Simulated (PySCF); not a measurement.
disilene anion (H4Si2), SMILES [SiH2]=[SiH2] (connectivity only; charge and spin as stated), charge -1, multiplicity 2.

Geometry: PBE-D3(BJ)/def2-TZVPD. The spin state was assumed, not searched.

These are PySCF with PBE/def2-TZVPD values and carry that method's errors.

Isolated molecule, no solvent. A positive occupied level means that this level leaves the electron formally unbound; only the finite basis holds it.

Computed frontier levels, dipole moment and polarisability:
```
Quantity                                                           Result
------------------------------------------------  -----------------------
α spin, highest occupied and lowest empty level          0.80 and 3.43 eV
β spin, highest occupied and lowest empty level         -0.27 and 1.77 eV
dipole moment about the centre of nuclear charge                   0.00 D
mean static polarisability                         120.8 bohr³ (17.90 Å³)
polarisability, principal values                  87.9, 97.2, 177.2 bohr³
⟨S²⟩                                              0.758 (pure state 0.75)
```
